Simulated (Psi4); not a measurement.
dichlorodifluoromethane (CCl2F2), singlet, at a GFN2-xTB geometry; HF/STO-3G run with Psi4.

Here is a job for Psi4.
```
memory 2 GB

molecule mol {
0 1
F    -0.075682   -1.184419   -1.007931
C    -0.027726   -0.338881    0.017943
F    -0.108659   -1.068669    1.127227
Cl   -1.405229    0.774041   -0.063665
Cl    1.512607    0.538375   -0.005824
}

set {
  basis sto-3g
  reference rhf
}

energy('scf')
print_variables()
```

Q: Predict the main parts of the log of this Psi4 run.

A: 
```
   => Loading Basis Set <=

    Name: STO-3G
    Role: ORBITAL
    Keyword: BASIS

         ---------------------------------------------------------
                                   SCF
               by Justin Turney, Rob Parrish, Andy Simmonett
                          and Daniel G. A. Smith
                              RHF Reference
         ---------------------------------------------------------

  ==> Geometry <==

    Molecular point group: c1
    Full point group: C1

    Geometry (in Angstrom), charge = 0, multiplicity = 1:

       Center              X                  Y                   Z               Mass
    ------------   -----------------  -----------------  -----------------  -----------------
         F           -0.075014876142    -1.176264846455    -1.008362893197    18.998403162730
         C           -0.027058876142    -0.330726846455     0.017511106803    12.000000000000
         F           -0.107991876142    -1.060514846455     1.126795106803    18.998403162730
         CL          -1.404561876142     0.782195153545    -0.064096893197    34.968852682000
         CL           1.513274123858     0.546529153545    -0.006255893197    34.968852682000

  Running in c1 symmetry.

  Rotational constants: A =      0.13605  B =      0.08720  C =      0.07318 [cm^-1]
  Rotational constants: A =   4078.65535  B =   2614.05560  C =   2193.93648 [MHz]
  Nuclear repulsion =  303.208338764671510

  Charge       = 0
  Multiplicity = 1
  Electrons    = 58
  Nalpha       = 29
  Nbeta        = 29

  ==> Algorithm <==

  SCF Algorithm Type is DF.
  DIIS enabled.
  MOM disabled.
  Fractional occupation disabled.
  Guess Type is SAD.
  Energy threshold   = 1.00e-06
  Density threshold  = 1.00e-06
  Integral threshold = 1.00e-12

  ==> Primary Basis <==

  Basis Set: STO-3G
    Blend: STO-3G
    Number of shells: 19
    Number of basis functions: 33
    Number of Cartesian functions: 33
    Spherical Harmonics?: true
    Max angular momentum: 1

   => Loading Basis Set <=

    Name: (STO-3G AUX)
    Role: JKFIT
    Keyword: DF_BASIS_SCF

  ==> Integral Setup <==

  SCF_SUBTYPE=INCORE selected. In-core MEM_DF algorithm will be used.
  Using in-core AOs.

  ==> MemDFJK: Density-Fitted J/K Matrices <==

    J tasked:                   Yes
    K tasked:                   Yes
    wK tasked:                   No
    Algorithm:                 Core
    Schwarz Cutoff:           1E-12
    Mask sparsity (%):       8.8154
[...]
   -------------------------

  ==> Iterations <==

                           Total Energy        Delta E     RMS |[F,P]|

   @DF-RHF iter SAD: -1141.11060559769817   -1.14111e+03   0.00000e+00
   @DF-RHF iter   1: -1142.32348950069286   -1.21288e+00   1.95033e-02 DIIS/ADIIS
   @DF-RHF iter   2: -1142.58045252565671   -2.56963e-01   8.32097e-03 DIIS/ADIIS
   @DF-RHF iter   3: -1142.62640153238999   -4.59490e-02   8.69544e-04 DIIS/ADIIS
   @DF-RHF iter   4: -1142.62749381861181   -1.09229e-03   1.25282e-04 DIIS/ADIIS
   @DF-RHF iter   5: -1142.62751989225512   -2.60736e-05   2.38741e-05 DIIS
   @DF-RHF iter   6: -1142.62752080169503   -9.09440e-07   2.56661e-06 DIIS
   @DF-RHF iter   7: -1142.62752081254439   -1.08494e-08   3.94318e-07 DIIS
  Energy and wave function converged.

  ==> Post-Iterations <==

    Orbital Energies [Eh]
    ---------------------

    Doubly Occupied:

[...]
    Virtual:

[...]
      33A      0.580188

    Final Occupation by Irrep:
              A
    DOCC [    29 ]
    NA   [    29 ]
    NB   [    29 ]

  @DF-RHF Final Energy: -1142.62752081254439

   => Energetics <=

    Nuclear Repulsion Energy =            303.2083387646715096
    One-Electron Energy =               -2188.8604040591067132
    Two-Electron Energy =                 743.0245444818909846
    Total Energy =                      -1142.6275208125443896

Computation Completed

Properties will be evaluated at   0.000000,   0.000000,   0.000000 [a0]

Properties computed using the SCF density matrix

 Multipole Moments:

 ------------------------------------------------------------------------------------
     Multipole            Electronic (a.u.)      Nuclear  (a.u.)        Total (a.u.)
 ------------------------------------------------------------------------------------

 L = 1.  Multiply by 2.5417464519 to convert [e a0] to [Debye]
 Dipole X            :         -0.1052433            0.0731214           -0.0321219
 Dipole Y            :         -1.2863334            0.8937174           -0.3926159
 Dipole Z            :          0.0681082           -0.0473203            0.0207879
 Magnitude           :                                                    0.3944759

 ------------------------------------------------------------------------------------

  Variable Map:
  ----------------------------------------------------------------------------
[...]
  Array Variable Map:
  ----------------------------------------------------------------------------
[...]
[...]
```
